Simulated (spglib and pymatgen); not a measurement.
Total pair distribution g(r) of the ideal crystal, all pairs weighted alike, broadened by a Gaussian of σ = 0.08 Å:

```json
[
 {"r (Å)": "2.1", "g(r)": "0.00"},
 {"r (Å)": "2.2", "g(r)": "0.01"},
 {"r (Å)": "2.3", "g(r)": "0.30"},
 {"r (Å)": "2.4", "g(r)": "2.94"},
 {"r (Å)": "2.5", "g(r)": "6.12"},
 {"r (Å)": "2.6", "g(r)": "2.68"},
 {"r (Å)": "2.7", "g(r)": "0.49"},
 {"r (Å)": "2.8", "g(r)": "1.97"},
 {"r (Å)": "2.9", "g(r)": "3.38"},
 {"r (Å)": "3.0", "g(r)": "1.22"},
 {"r (Å)": "3.1", "g(r)": "0.09"},
 {"r (Å)": "3.2", "g(r)": "0.00"},
 {"r (Å)": "3.3", "g(r)": "0.00"},
 {"r (Å)": "3.4", "g(r)": "0.00"},
 {"r (Å)": "3.5", "g(r)": "0.00"},
 {"r (Å)": "3.6", "g(r)": "0.00"},
 {"r (Å)": "3.7", "g(r)": "0.00"},
 {"r (Å)": "3.8", "g(r)": "0.01"},
 {"r (Å)": "3.9", "g(r)": "0.25"},
 {"r (Å)": "4.0", "g(r)": "2.02"},
 {"r (Å)": "4.1", "g(r)": "3.36"},
 {"r (Å)": "4.2", "g(r)": "1.18"},
 {"r (Å)": "4.3", "g(r)": "0.09"},
 {"r (Å)": "4.4", "g(r)": "0.00"},
 {"r (Å)": "4.5", "g(r)": "0.01"},
 {"r (Å)": "4.6", "g(r)": "0.31"},
 {"r (Å)": "4.7", "g(r)": "2.72"},
 {"r (Å)": "4.8", "g(r)": "5.02"},
 {"r (Å)": "4.9", "g(r)": "2.58"},
 {"r (Å)": "5.0", "g(r)": "1.68"},
 {"r (Å)": "5.1", "g(r)": "0.72"},
 {"r (Å)": "5.2", "g(r)": "0.07"},
 {"r (Å)": "5.3", "g(r)": "0.00"},
 {"r (Å)": "5.4", "g(r)": "0.00"},
 {"r (Å)": "5.5", "g(r)": "0.00"},
 {"r (Å)": "5.6", "g(r)": "0.08"},
 {"r (Å)": "5.7", "g(r)": "0.55"},
 {"r (Å)": "5.8", "g(r)": "0.82"},
 {"r (Å)": "5.9", "g(r)": "0.26"},
 {"r (Å)": "6.0", "g(r)": "0.02"}
]
```

Q: Pick the candidate that matches the pair distribution.
(A) ZnS, P3m1 (No. 156), a = b = 3.8051 Å, c = 24.9159 Å, α = β = 90.00°, γ = 120.00°
(B) ZnNi, P4/mmm (No. 123), a = b = 2.6966 Å, c = 3.1820 Å, α = β = γ = 90.00°
(C) ZnNi, Pm-3m (No. 221), a = b = c = 2.8891 Å, α = β = γ = 90.00°
(D) ZnSe, F-43m (No. 216), a = b = c = 5.6649 Å, α = β = γ = 90.00°

A: C, ZnNi, Pm-3m (No. 221), a = b = c = 2.8891 Å, α = β = γ = 90.00°

Other candidates: ZnSe, DFT-relaxed, Materials Project mp-1190; ZnNi, DFT-relaxed, Materials Project mp-429; ZnS, DFT-relaxed, Materials Project mp-556395.

Coordinates from mp-1486 of the Materials Project (computed, not measured). Analysis: spglib and pymatgen, 0.01 Å.
